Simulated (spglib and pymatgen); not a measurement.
# YRh$_{2}$: one structure

An unreduced description of a crystal follows.

```cif
data_Rh4Y2
_chemical_formula_sum 'Rh4 Y2'
_space_group_name_H-M_alt 'P 1'
_space_group_IT_number 1
_cell_length_a 5.30824
_cell_length_b 9.19414
_cell_length_c 9.19414
_cell_angle_alpha 146.443
_cell_angle_beta 125.264
_cell_angle_gamma 30.000
loop_
_space_group_symop_operation_xyz
  'x, y, z'
loop_
_atom_site_label
_atom_site_type_symbol
_atom_site_fract_x
_atom_site_fract_y
_atom_site_fract_z
_atom_site_occupancy
Rh1 Rh 0.55406 0.50015 0.24240 1
Rh2 Rh 0.05406 0.00015 0.74240 1
Rh3 Rh 0.05406 0.00015 0.24240 1
Rh4 Rh 0.05406 0.50015 0.24240 1
Y1 Y 0.17906 0.50015 0.61740 1
Y2 Y 0.92906 0.50015 0.86740 1
```

Question: Find the space group, the conventional cell and the occupied Wyckoff positions.

Answer: Cubic, point group m-3m, Pearson symbol cF24, cubic Laves (MgCu2 type) structure; the primitive cell holds 6 atoms. Sites, in one of the equivalent choices of origin:

Space group Fd-3m, origin choice 1 (No. 227); a = b = c = 7.507 Å, α = β = γ = 90.00°

```csv
atom,site,symmetry,x,y,z
Y,8b,-43m,0.5000,0.5000,0.5000
Rh,16c,.-3m,0.1250,0.1250,0.1250
```

The structure is the DFT-relaxed one (GGA, GGA+U or r2SCAN) of Materials Project entry mp-921. Worked out with spglib and pymatgen to 0.01 Å.
